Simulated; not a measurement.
Isomers of H5BSi2. Gas-phase values, no solvent. One relaxed conformer stands for each flexible species; it need not be the lowest. Strings in code marks are SMILES.

Quantity: electronic energy of isomers of H5BSi2 relative to `B1[SiH2][SiH2]1`; case `[SiH2]=B[SiH3]`. Reference level: composite: frozen-core CCSD(T) with HF/cc-pVQZ and the correlation energy extrapolated as X^-3 from cc-pVTZ and cc-pVQZ, plus CCSDT(Q) minus CCSD(T) in cc-pVDZ // PBE0-D3(BJ)/def2-TZVP, which gives 22.9 kcal/mol and has limits of its own. All levels are single points, each species at its own geometry of the level named after //, DFT without a dispersion term. Costs are rough core-time ratios to PBE, each species on one shared machine, summed over the species compared; in molecules this small the fixed start-up share makes them lower than scaling laws suggest.

Geometry of `[SiH2]=B[SiH3]` (neutral, multiplicity 1):

Cartesian coordinates (Å):
```xyz
8

Si     2.1175    -0.1548    -0.0233
B      0.2886    -0.0986     0.0423
Si    -1.6703     0.0765     0.0460
H      2.9002     0.9018    -0.6999
H      2.8872    -1.2563     0.5941
H     -2.2550     0.2116     1.4070
H     -1.8985     1.3480    -0.7027
H     -2.3696    -1.0280    -0.6636
```
Charge 0, spin multiplicity 1.

Levels: B3LYP/cc-pVTZ; BLYP/cc-pVTZ; CAM-B3LYP/cc-pVTZ; LC-ωPBE/cc-pVTZ; LDA/cc-pVTZ; PBE/cc-pVTZ; frozen-core CCSD(T)/6-31g; frozen-core CCSD(T)/cc-pVDZ; r2SCAN/cc-pVTZ; r2SCAN0/cc-pVTZ.

Problem. With a budget of 10 times the cost of PBE, which level comes closest to the reference here?

Solution. B3LYP/cc-pVTZ (-0.87 kcal/mol, about 1 times PBE). A close value for one case can rest on cancellation.
| level | cost relative to PBE | difference from the reference (kcal/mol) |
|---|---|---|
| frozen-core CCSD(T)/6-31g | 0.3 | -5.41 |
| LDA/cc-pVTZ | 0.6 | +7.97 |
| BLYP/cc-pVTZ | 1 | -1.02 |
| PBE/cc-pVTZ | 1 | +4.20 |
| B3LYP/cc-pVTZ | 1 | -0.87 |
| frozen-core CCSD(T)/cc-pVDZ | 1 | -2.67 |
| LC-ωPBE/cc-pVTZ | 1 | +2.10 |
| CAM-B3LYP/cc-pVTZ | 1 | -1.03 |
| r2SCAN/cc-pVTZ | 1 | +3.06 |
| r2SCAN0/cc-pVTZ | 2 | +3.10 |
